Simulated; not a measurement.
**MgSe in P-6m2**

Space group P-6m2 (No. 187); a = b = 3.7205 Å, c = 3.4234 Å, α = β = 90.00°, γ = 120.00°

| atom | site | symmetry | x | y | z |
|---|---|---|---|---|---|
| Mg | 1a | -6m2 | 0.0000 | 0.0000 | 0.0000 |
| Se | 1f | -6m2 | 0.6667 | 0.3333 | 0.5000 |

### Question
What layers does a cut along (001) meet, and what is the surface unit cell?

### Answer
Surface mesh 3.720 Å × 3.720 Å, angle 120.0°, area 11.99 Å². The stacking repeats (up to a lateral shift) every 3.423 Å. Layers (atoms within 0.1 Å grouped), per mesh:

| layer | height (Å) | atoms | formal charge | gap to next (Å) |
|---|---|---|---|---|
| 1 | 0.00 | Mg | +2 | 1.71 |
| 2 | 1.71 | Se | -2 | 1.71 |

With formal charges Mg +2, Se -2: every repeat unit of whole layers carries a dipole, Tasker type III (polar); the ideal cut needs charge compensation.

Cell and atoms are relaxed ones (LDA, not spin-polarised, no dispersion term). This is a model phase: the elements were set into a structure type, and it need not exist. By spglib and pymatgen, symprec 0.01 Å.
